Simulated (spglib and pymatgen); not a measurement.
Dy4CdRh structure problem

```
CELL_PARAMETERS angstrom
      0.00000     6.76364     6.76364
      6.76364     0.00000     6.76364
      6.76364     6.76364     0.00000
ATOMIC_POSITIONS crystal
  Dy 0.31337 0.31337 0.68663
  Dy 0.68663 0.31337 0.31337
  Dy 0.68663 0.68663 0.31337
  Dy 0.31337 0.68663 0.68663
  Dy 0.68663 0.31337 0.68663
  Dy 0.31337 0.68663 0.31337
  Dy 0.29760 0.90080 0.90080
  Dy 0.90080 0.29760 0.90080
  Dy 0.90080 0.90080 0.29760
  Dy 0.90080 0.90080 0.90080
  Dy 0.06039 0.43961 0.43961
  Dy 0.06039 0.06039 0.43961
  Dy 0.43961 0.06039 0.06039
  Dy 0.43961 0.43961 0.06039
  Dy 0.43961 0.06039 0.43961
  Dy 0.06039 0.43961 0.06039
  Cd 0.66942 0.66942 0.99174
  Cd 0.66942 0.66942 0.66942
  Cd 0.99174 0.66942 0.66942
  Cd 0.66942 0.99174 0.66942
  Rh 0.10777 0.10777 0.10777
  Rh 0.67669 0.10777 0.10777
  Rh 0.10777 0.67669 0.10777
  Rh 0.10777 0.10777 0.67669
```

Question: Give the reciprocal lattice vectors (with 2π) and the volume of the Brillouin zone.

Answer: rows in 1/Å:
```
-0.4645   0.4645   0.4645
 0.4645  -0.4645   0.4645
 0.4645   0.4645  -0.4645
```

Zone volume 0.4008 Å⁻³.

Question: Reduce the Γ-centred 6×6×6 Monkhorst–Pack mesh by symmetry and time reversal: how many points are left?

Answer: 16 of 216.

Coordinates from mp-570768 of the Materials Project (computed, not measured). By spglib and pymatgen, symprec 0.01 Å.
